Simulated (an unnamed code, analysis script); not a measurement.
## AlCo: where the moment collapses: cost of one run

unnamed code; unnamed-code DFT, collinear, cell scaled evenly; PBE, PAW set soft_1; PAW set soft_1. The cell holds 2 atoms.

input.yaml

```yaml
crystal:
  lattice:
    - [2.95385929, 0.0, 0.0]
    - [0.0, 2.95385929, 0.0]
    - [0.0, 0.0, 2.95385929]
  atoms:
    - { symbol: Al, position: [0.0, 0.0, 0.0] }
    - { symbol: Co, position: [0.5, 0.5, 0.5], spin: 2.0 }
magnetization:
  spin_polarized: true
kpoints:
  mp_grid: { grid: [15, 15, 15] }
hamiltonian:
  xc: pbe
  pseudopotentials: { kind: paw, paw: { folder: soft_1 } }
scf:
  occupations: { method: fermi_dirac, width: 0.05 }
  max_iter: 120
  convergence: { dr2_threshold: 1.0e-08 }
  lower_state_search: "off"
basis:
  ecutwfc: 420.0
output:
  stress: true
```

On the command line:

```console
$ dft run input.yaml --threads 1 --pin off --max-ram 2560MiB --backend cpu --events-out ev --progress --plain --runs-dir out
```

For reference, a run of the same kind (2 atoms, 120 k-points, 15 bands, 305 plane waves and two spins; 16 SCF cycles) took 18 s and 0.31 GiB on the same hardware.

What time and memory should one allow on 1 thread of Intel Xeon at 2.50GHz (Skylake/Cascade Lake), shared host?

A cutoff of 420 eV is a sphere of radius 10.5 Å⁻¹, so a cell of 26 Å³ holds about V·G³/6π² = 504 plane waves. Symmetry cuts the 15×15×15 mesh from 3375 to 120 points. The run has 120 k-points, 15 bands, 485 plane waves and two spins. Taking the work of a cycle as k-points × spins × bands × plane waves, that is 1.6 times the reference, or 28 s at the reference's 16 cycles. The run needed 21 SCF cycles, which makes it about 37 s. One copy of the wavefunctions takes 0.026 GiB at 16 bytes a coefficient, against 0.016 GiB in the reference; grids, projectors and work arrays come on top. Measured: about 33 s, with a peak of 0.35 GiB. The estimate holds within 25 %.

[Logs and program files are shortened in this print: banners, set-up blocks, solver, clock and traceback lines can be left out without a mark of their own.]

[Logs are printed without paths, hosts, clocks, repeated set-up lines and the standing remarks that a program may print on its own settings, such as how far it seeks lower states.]

[Hosts, paths, dates, database ids (printed as entryN), source tags and the programs' standing remarks are cut or masked in the printed files.]

[Where the input sets lower_state_search to off, the program did not look for lower states, so one may exist.]
